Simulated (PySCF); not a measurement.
Level of theory: PySCF 2.14.0 with B3LYP-D3(BJ)/def2-TZVP // PBE0-D4/def2-TZVP. Isolated molecules, 0 K electronic values unless said otherwise. One relaxed conformer stands for a flexible species; it need not be the lowest. B3LYP has the VWN-RPA correlation part, as in Gaussian. Delta-SCF ions had no search for a lower state. Excitations are Tamm–Dancoff values on a coarser integration grid. The basis has no diffuse functions, so Rydberg states are missing or too high.

Reference species (SMILES): `O[SiH2][SiH3]` (H–O–Si–Si torsion 59°) (neutral, multiplicity 1).

```json
{
  "S1–T1 gap (TDA)": "0.64 eV",
  "HOMO": "-7.67 eV",
  "S1 excitation (TDA)": "5.96 eV",
  "vertical ionisation energy (Delta-SCF)": "9.94 eV"
}
```

After one change: the S1–T1 gap (TDA) falls by 0.40 eV; the HOMO falls by 0.27 eV; the S1 excitation (TDA) increases by 1.19 eV; the vertical ionisation energy (Delta-SCF) increases by 0.42 eV.

Task: Which change was made? The new species is one of these.
(A) `O[SiH2][GeH3]` (H–O–Si–Ge torsion 60°)
(B) `CO[SiH2]O` (C–O–Si–O torsion -164°, O–Si–O–H torsion 56°)
(C) `O=C[SiH2]O` (O–C–Si–O torsion 0°, C–Si–O–H torsion 0°)
(D) `C[SiH2]O` (C–Si–O–H torsion 70°)

Result: B, `CO[SiH2]O` (C–O–Si–O torsion -164°, O–Si–O–H torsion 56°)
